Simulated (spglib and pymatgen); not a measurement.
Space group Imma (No. 74); a = 7.517 Å, b = 7.839 Å, c = 10.779 Å, α = β = γ = 90.00°

| atom | site | symmetry | x | y | z |
|---|---|---|---|---|---|
| Cs | 4e | mm2 | 0.0000 | 0.2500 | 0.6067 |
| Mg | 4c | .2/m. | 0.2500 | 0.2500 | 0.2500 |
| In | 4a | 2/m.. | 0.0000 | 0.0000 | 0.0000 |
| F | 16j | 1 | 0.2041 | 0.0644 | 0.1219 |
| F | 4e | mm2 | 0.0000 | 0.7500 | 0.0827 |
| F | 4e | mm2 | 0.0000 | 0.2500 | 0.3012 |

Task: Compute the powder pattern for Cu Kα radiation (λ = 1.54184 Å).

Result: Simulated powder pattern, Cu Kα, λ = 1.54184 Å (kinematic, ideal powder, no thermal factors, no anomalous dispersion; the 30 strongest lines at most, above 1 %, up to 2θ = 90°):

| 2θ (°) | d (Å) | I/Imax (%) | hkl |
|---|---|---|---|
| 14.37 | 6.166 | 9.1 | (101) |
| 16.45 | 5.390 | 23 | (002) |
| 23.26 | 3.824 | 33 | (112) |
| 23.67 | 3.759 | 27 | (200) |
| 26.96 | 3.308 | 100 | (121) |
| 27.30 | 3.266 | 23 | (013) |
| 27.51 | 3.242 | 30 | (103) |
| 27.59 | 3.233 | 27 | (211) |
| 28.15 | 3.170 | 14 | (022) |
| 28.96 | 3.083 | 23 | (202) |
| 36.44 | 2.465 | 19 | (213) |
| 40.63 | 2.221 | 8.6 | (024) |
| 42.79 | 2.113 | 15 | (033) |
| 43.68 | 2.072 | 10 | (105) |
| 43.69 | 2.072 | 18 | (321) |
| 44.06 | 2.055 | 14 | (303) |
| 46.33 | 1.960 | 11 | (040) |
| 47.56 | 1.912 | 40 | (224) |
| 48.44 | 1.879 | 12 | (400) |
| 52.67 | 1.738 | 11 | (240) |
| 53.44 | 1.715 | 6.9 | (332) |
| 54.73 | 1.677 | 9.9 | (143) |
| 55.57 | 1.654 | 7.5 | (242) |
| 56.29 | 1.634 | 8.2 | (305) |
| 56.33 | 1.633 | 6.9 | (026) |
| 56.49 | 1.629 | 6.7 | (413) |
| 61.95 | 1.498 | 6.9 | (226) |
| 65.56 | 1.424 | 7.5 | (145) |
| 67.26 | 1.392 | 8.7 | (521) |
| 69.27 | 1.356 | 6.3 | (440) |

The structure is the DFT-relaxed one (GGA, GGA+U or r2SCAN) of Materials Project entry mp-1225951. Worked out with spglib and pymatgen to 0.01 Å.
